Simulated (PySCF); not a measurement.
Gas-phase reaction: GeHCl3 + 3 GeH2 ⇌ 3 GeHCl + GeH4

Computed with PySCF (xtb for GFN2) and rigid-rotor harmonic-oscillator thermochemistry at 1 bar. † marks an energy on the PBE0/def2-TZVP geometry and frequencies; other levels use their own. All species are closed-shell singlets. Ge: all electrons, no relativistic terms. GeH2, GeHCl: computed as isolated molecules; such fragments, hydroxides, amides, oligomers or adducts are transient or little studied in the gas.

```csv
level,"ΔH°(298 K), kJ"
BLYP/def2-TZVP†,(withheld)
GFN2-xTB,-204
PBE/def2-TZVP†,-185
r2SCAN/def2-TZVP†,(withheld)
LDA/def2-TZVP†,-188
```

Q: What belongs in the gaps?

A: 
- BLYP/def2-TZVP†, ΔH°(298 K), kJ: -192
- r2SCAN/def2-TZVP†, ΔH°(298 K), kJ: -173
